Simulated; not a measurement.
**BaO (rock salt), cut as (110) film, 2 layers, bare**

Cell contents Ba2O2 (4 atoms). The cell is periodic, with vacuum round the object.

Level of theory: PBE (plane waves to 420 eV, PAW).

k-points: Γ-centred 5×7×1 mesh; occupations: Fermi-Dirac, 0.020 eV; spin polarisation not allowed. Scalar-relativistic, no spin-orbit coupling.

 The relaxation kept the symmetry of its start, so a lower minimum of less symmetry isn't excluded. The in-plane lattice is held at the bulk value. The smallest surface cell admits no reconstruction.

The electronic character is not metallic. The Kohn-Sham band gap is 1.87 eV. The character of the gap on the mesh and a band path of the cell's zone is indirect and the k-point of the valence-band top (reciprocal lattice units) is (-0.250, -0.500, 0.000). The k-point of the conduction-band bottom (reciprocal lattice units) is (0.000, 0.000, 0.000), the depth of the highest filled level under the vacuum level comes out as 3.01 eV and the depth of the lowest empty level under the vacuum level is 1.14 eV (so near the vacuum level it may be a loosely bound state that hangs on the width of the vacuum). The electron mass at the zone centre is 0.89 mₑ along the first reciprocal vector, 0.56 mₑ along the second reciprocal vector, the excess energy per atom over the reference cells Ba2O2 is 0.294 eV/atom and the excess energy per area of one face comes out as 0.43 J/m². The change of bonding against the cut comes out as none and the number of neighbours within 2.896 Å comes out as 4 for 4 atoms. The mean Ba-O distance (least to greatest) comes out as 2.618 Å (2.413 to 2.823) and the cost of relaxation and final run is roughly 0.005 core-hours.
